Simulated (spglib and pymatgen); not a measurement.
Cs2NaErF6: a form to analyse

A powder of Cs2NaErF6 is cubic.

Simulated powder pattern, Mo Kα, λ = 0.71073 Å (kinematic, ideal powder, no thermal factors, no anomalous dispersion; the 18 strongest lines at most, above 1 %, up to 2θ = 45°):

```json
[
 {"2θ (°)": "7.71", "I/Imax (%)": "28"},
 {"2θ (°)": "12.60", "I/Imax (%)": "100"},
 {"2θ (°)": "14.79", "I/Imax (%)": "16"},
 {"2θ (°)": "15.45", "I/Imax (%)": "8.1"},
 {"2θ (°)": "17.85", "I/Imax (%)": "39"},
 {"2θ (°)": "19.47", "I/Imax (%)": "6.6"},
 {"2θ (°)": "21.91", "I/Imax (%)": "48"},
 {"2θ (°)": "23.26", "I/Imax (%)": "7.6"},
 {"2θ (°)": "25.35", "I/Imax (%)": "27"},
 {"2θ (°)": "26.54", "I/Imax (%)": "7.7"},
 {"2θ (°)": "28.41", "I/Imax (%)": "23"},
 {"2θ (°)": "31.18", "I/Imax (%)": "9.3"},
 {"2θ (°)": "32.17", "I/Imax (%)": "4.4"},
 {"2θ (°)": "33.75", "I/Imax (%)": "27"},
 {"2θ (°)": "38.44", "I/Imax (%)": "13"},
 {"2θ (°)": "40.61", "I/Imax (%)": "11"},
 {"2θ (°)": "42.68", "I/Imax (%)": "6.4"},
 {"2θ (°)": "44.68", "I/Imax (%)": "7.8"}
]
```

Q: What lattice and cell parameters give these lines?

A: With 1/d² = (h² + k² + l²)/a², the values of sin²θ stand in the ratios 3 : 8 : 11 : 12 : 16 : 19 : 24 : 27 : 32 : 35 : 40 : 48 : 51 : 56 : 72 : 80 : 88 : 96. Centring F, a = b = c = 9.160 Å, α = β = γ = 90.00°. Lines: 7.71° (111), 12.60° (220), 14.79° (311), 15.45° (222), 17.85° (400), 19.47° (331), 21.91° (422), 23.26° (511)+(333), 25.35° (440), 26.54° (531), 28.41° (620), 31.18° (444), 32.17° (551)+(711), 33.75° (642), 38.44° (822)+(660), 40.61° (840), 42.68° (664), 44.68° (844). The structure behind the pattern has space group Fm-3m (No. 225); the lines alone need not fix it.

Structure: Materials Project mp-13816, relaxed with DFT. By spglib and pymatgen, symprec 0.01 Å.
